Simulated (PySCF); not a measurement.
# Computed properties of AlF, SMILES [F][Al]

AlF, SMILES [F][Al] (connectivity only; charge and spin as stated), neutral, multiplicity 1. Coordinates come from a PBE0-D3(BJ)/def2-TZVPD optimisation. Other conformers were not sampled. All values are computed for the isolated molecule unless a solvent is named; none is compared with measurement here.

**Structure.** The optimised structure has C∞v symmetry. All 1 harmonic modes at PBE0-D3(BJ)/def2-TZVPD (PySCF) are real, so it is a minimum.

**Vibrations.** The strongest infrared lines (harmonic, unscaled, degenerate partners summed) lie at 781 cm⁻¹ (115 km/mol, F 59 %, Al 41 %). The softest mode is at 781 cm⁻¹ and the zero-point energy is 1.1 kcal/mol.

**Electronic structure.** ωB97X/def2-TZVPD (PySCF) places the frontier levels at -9.36 and 0.52 eV, a gap of 9.88 eV, and gives a dipole moment of 1.41 D and a mean polarisability of 40.1 bohr³. PBE/def2-TZVPD (PySCF) at the same geometry gives -6.23 and -2.09 eV, so its gap is 5.74 eV narrower. An orbital gap is neither the optical nor the fundamental gap.

**Excitations.** TDA-CAM-B3LYP/def2-TZVPD (PySCF) has S1 at 5.73 eV (216 nm, f = 1.128, bright); the most intense of the 10 singlets computed lies at 5.73 eV (f = 1.13). Strengths of degenerate partners are summed. T1 (TDA) is at 3.27 eV, 2.46 eV under S1. TDA-PBE/def2-TZVPD (PySCF) puts S1 at 5.58 eV. No vertical singlet excitation falls in the visible range (under 3.1 eV).

**NMR.** GIAO shifts at B3LYP/pcSseg-2 (PySCF) (non-relativistic, atoms alike by connectivity averaged): ¹⁹F at -6.9 ppm against CFCl3.
